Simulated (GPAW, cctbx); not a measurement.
# How far are the atoms of TaRh3 from free atoms?

Aim: compute the bonding part of the density of TaRh3, find which reflections carry it, and see how it biases an ordinary refinement.

The structure was built from the Cu3Au structure type, with a starting volume within about 10 % of a database entry's, and then relaxed; it need not be the stable form. All numbers below are calculated.

**1. Find the equilibrium geometry**

The density hangs on the geometry, so cell and atoms are relaxed first, with the symmetry held. The cutoff is set higher than for the density because stress converges slowly with plane waves.

Settings: GPAW 26.7.0, PBE, 570 eV, 5×5×5 k-points, Fermi–Dirac width 0.1 eV, BFGS to 0.03 eV/Å.

```text
cell
1.0
     3.755679494    0.000000000    0.000000000
     0.000000000    3.755679494    0.000000000
     0.000000000    0.000000000    3.755679494
Ta Rh
1 3
Direct
0.000000000 0.000000000 0.000000000
0.000000000 0.500000000 0.500000000
0.500000000 0.000000000 0.500000000
0.500000000 0.500000000 0.000000000
```

```console
$ OMP_NUM_THREADS=1 mpirun -n 4 gpaw python run.py > gpaw.log
```

```text
BFGS:    0      -33.541959        3.197667
BFGS:    1      -33.906292        2.128825
BFGS:    2      -34.226874        0.271007
BFGS:    3      -34.232897        0.028306
cell  3.8991 3.8991 3.8991  90.00 90.00 90.00
volume 59.279 A^3, largest force 0.000 eV/A, largest stress 0.31 GPa
```

After 3 steps the volume has changed by +11.9 % and the energy by -0.691 eV; the largest stress left is 0.31 GPa. It took 45 s on 4 cores of Arm Neoverse N1 (shared host), peak memory 0.76 GiB.

Relaxed structure: Pm-3m (no. 221), a = 3.8991 Å, b = 3.8991 Å, c = 3.8991 Å, α = 90.00°, β = 90.00°, γ = 90.00°.

| atom | mult. | x | y | z |
| --- | --- | --- | --- | --- |
| Ta1 | 1 | 0 | 0 | 0 |
| Rh1 | 3 | 0 | 1/2 | 1/2 |

**2. The all-electron density**

X-rays see the whole electron density, so the PAW density is rebuilt with its core regions. Subtracting spherical free atoms from the same code cancels the cores and leaves the deformation density Δρ, the part due to bonding.

Settings: PBE, 450 eV, 6×6×6 k-points, Fermi–Dirac width 0.1 eV; primitive cell of 4 atoms.

```console
$ OMP_NUM_THREADS=1 mpirun -n 4 gpaw python run.py > gpaw.log
```

```text
|iter:   1|       0s |  -36.474188 | +0.19 |       |
|iter:   2|       1s |  -35.897970 | -1.82 | -1.09 |
|iter:   3|       1s |  -34.275307 | -1.15 | -1.15 |
...
|iter:  10|       6s |  -34.182969c| -6.58 | -4.80c|
|iter:  11|       7s |  -34.182968c| -7.28 | -5.59c|
|iter:  12|       7s |  -34.182968c| -7.60c| -5.81c|
```

```text
grid (40, 40, 40)  electrons 208.000  moved by bonding 1.251 e
deformation density beyond 0.5 A of the nuclei: max 0.218, min -0.287 e/A^3
atom        x       y       z   Voronoi charge  moment
Ta1    0.0000  0.0000  0.0000      0.188       0.00
Rh2    0.0000  0.5000  0.5000     -0.063       0.00
Rh3    0.5000  0.0000  0.5000     -0.063       0.00
Rh4    0.5000  0.5000  0.0000     -0.063       0.00
mean inner potential of superposed free atoms 32.223 V
total magnetic moment 0.000 muB
```

Deformation density in a plane through the shortest contact of the Ta atom at the origin, in 0.01 e/Å³ (clipped at ±99); x from -1.6 to 4.4 Å, y from 2.4 down to -2.4 Å:

```text
 -1   4   1  -6   .  -6   0   4   0  -9  -8   .  -8  -9   0   4
 -1   3   1   0   4   0   1   3   0  -8  -9  -5 -10  -7   0   3
  1   2   3   4   5   4   3   2   1   0  -1   0  -1   0   1   2
  2   1   0   0   1   0   0   1   2   3   4   6   4   3   2   1
  3   0  -6  -9  -5  -9  -7   0   3   1   0   4   0   1   3   0
  4   0  -9 -10   .  -9  -9   0   4   0  -6   .  -7   0   4  -1
  5   1  -5   .   .   .  -5   0   6   4   .   .   .   4   6   0
  4   0  -9 -10   .  -9  -9   0   4   0  -6   .  -7   0   4  -1
  3   0  -6  -9  -5  -9  -7   0   3   1   0   4   0   1   3   0
  2   1   0   0   1   0   0   1   2   3   4   6   4   3   2   1
  1   2   3   4   5   4   3   2   1   0  -1   0  -1   0   1   2
 -1   3   1   0   4   0   1   3   0  -8  -9  -5 -10  -7   0   3
 -1   4   1  -6   .  -6   0   4   0  -9  -8   .  -8  -9   0   4
```

Atoms in or within 0.15 Å of the plane: Ta (0.0, 0.0), Rh (2.8, 0.0) Å. Dots mark points within about 0.45 Å of a nucleus; large values next to them are atomic features.

Rh gains most (-0.06 e) and Ta loses most (+0.19 e), as electronegativity suggests. Along the shortest contact from the Ta atom at the map's origin, Ta–Rh at 2.76 Å, Δρ is +0.04 e/Å³ at the midpoint and highest, +0.06, 1.52 Å from Ta (points within 0.5 Å of a nucleus left out): little piles up between the atoms. At the midpoints of other shortest contacts it is +0.05 (Rh–Rh, 2.76 Å) e/Å³. Point values carry grid noise of about 0.01 e/Å³. The run needed 12 iterations, 18 s.

**3. Structure factors**

The Fourier components of Δρ, added to those of the free atoms, give the static X-ray structure factors; the Mott–Bethe relation turns them into the Fourier components V of the potential that fast electrons feel.

```text
static structure factors of the conventional cell: F in electrons, V (Mott-Bethe) in volts
   h  k  l      d  |F| table  |F| free   |F| DFT   change   |V| free  |V| DFT  change %
   0  1  0  3.8991    26.506    26.515    26.482   -0.034     1.745    1.785      2.3
   0  1  1  2.7571    25.785    25.800    25.772   -0.028     1.293    1.310      1.3
   1  1  1  2.2511   164.565   164.320   163.654   -0.665    17.116   17.377      1.5
   0  2  0  1.9495   156.516   156.296   155.686   -0.611    15.195   15.374      1.2
   0  2  1  1.7437    24.387    24.278    24.329    0.051     0.875    0.863     -1.4
   1  2  1  1.5918    23.901    23.788    23.929    0.142     0.825    0.798     -3.4
   0  2  2  1.3785   134.265   134.263   134.297    0.034    10.835   10.830     -0.0
   1  2  2  1.2997    22.441    22.344    22.483    0.139     0.739    0.721     -2.5
   0  3  0  1.2997    22.441    22.344    22.393    0.049     0.739    0.732     -0.9
   0  3  1  1.2330    21.975    21.882    21.873   -0.009     0.719    0.720      0.1
   1  3  1  1.1756   123.337   123.439   123.571    0.133     9.037    9.023     -0.2
   2  2  2  1.1256   120.363   120.477   120.594    0.117     8.574    8.562     -0.1
   0  3  2  1.0814    20.663    20.570    20.521   -0.049     0.672    0.676      0.7
   1  3  2  1.0421    20.254    20.159    20.108   -0.051     0.658    0.663      0.7
```

The largest X-ray change is -0.67 e on 111, 0.4 % of |F|. For electrons V goes as (Z − F)/g², so a change of F counts against Z − F, which is small at low angle and wherever the atoms' terms cancel: |V| of 121 moves by -3.4 % (0.82 to 0.80 V) against +0.6 % in |F|. The tabulated Hartree–Fock atoms differ from the free DFT atoms by up to 0.25 e, so the choice of reference atom matters too.

**4. How cheap can the run be?**

Cutoff and k-mesh: one is changed at a time, to find what the result needs.

```csv
run,ΔF 111 (e),ΔF 020 (e),ΔF 121 (e),q(Rh) (e),moved (e),time
450 eV 6×6×6,-0.665,-0.611,+0.142,-0.063,1.251,18 s
250 eV 6×6×6,-0.696,-0.632,+0.141,-0.062,1.376,12 s
350 eV 6×6×6,-0.672,-0.615,+0.142,-0.062,1.267,16 s
750 eV 6×6×6,-0.665,-0.610,+0.142,-0.063,1.251,31 s
450 eV 2×2×2,-0.590,-0.537,+0.175,-0.072,1.226,12 s
450 eV 3×3×3,-0.676,-0.635,+0.147,-0.063,1.253,12 s
```

Within 0.01 e of the base on all three: 350 eV 6×6×6 and 750 eV 6×6×6. The largest error, 0.075 e, comes with 450 eV 2×2×2. Times are from shared hosts.

**5. Refining ordinary atoms against data with bonding**

Routine crystallography fits spherical atoms. To see the bias, intensities are simulated from tabulated atoms plus the DFT change ΔF, so that bonding alone can misfit (2776 reflections of the full sphere, merged to the counts below, to 0.45 Å, 0.5 % proportional noise plus counting noise, assumed isotropic U as listed, Δρ smeared by the mean U) and refined with cctbx over different ranges.

| range | data | R1 | GooF | U Ta1 (true 0.0048) | U Rh1 (true 0.0058) | largest shift (Å) | Δρ max, min (e/Å³) |
| --- | --- | --- | --- | --- | --- | --- | --- |
| all data | 100 | 0.0025 | 1.20 | 0.0048 | 0.0058 | 0.0000 | 0.28, -0.29 |
| low resolution, d > 0.84 | 22 | 0.0020 | 1.47 | 0.0047 | 0.0056 | 0.0000 | 0.12, -0.16 |
| high order, d < 0.75 | 70 | 0.0029 | 1.08 | 0.0048 | 0.0058 | 0.0000 | 0.27, -0.20 |
| occupancies free, d > 0.7 | 33 | 0.0022 | 1.40 | 0.0048 | 0.0058 | 0.0000 | 0.11, -0.17 |

With all data GooF is 1.20, diluted by the many high-angle data; the misfit shows at low resolution; the top residual peak, near noise level, lies 1.06 Å from Rh and 1.70 Å from Ta. No U is off by more than 3 s.u. at low resolution. Symmetry fixes every coordinate, so the shifts are zero by construction. With Ta1 held at 1 and the scale free, the other occupancies refine to Rh1 1.000(0.001), within three s.u. of full.

**6. Answer**

Bonding moves 1.25 e in the primitive cell of TaRh3 and changes the structure factors of the conventional cell in the table above by at most 0.67 e (111, 0.4 %), and among reflections above 2 % of the strongest by up to 0.6 % (122). The shortest bond, Ta–Rh, has Δρ = +0.04 e/Å³ at its midpoint. Within 0.01 e of the base on all three: 350 eV 6×6×6 and 750 eV 6×6×6. The largest error, 0.075 e, comes with 450 eV 2×2×2. With all data GooF is 1.20, diluted by the many high-angle data. Limits: static density, frozen cores, no spin–orbit coupling.

[Outputs are excerpts: Python notices, other lines and further rows are left out; steps that failed or that the build refused (PBEsol, TPSS) are not shown.]

[Logs are printed without paths, hosts, clocks, repeated set-up lines and the standing remarks that a program may print on its own settings, such as how far it seeks lower states.]
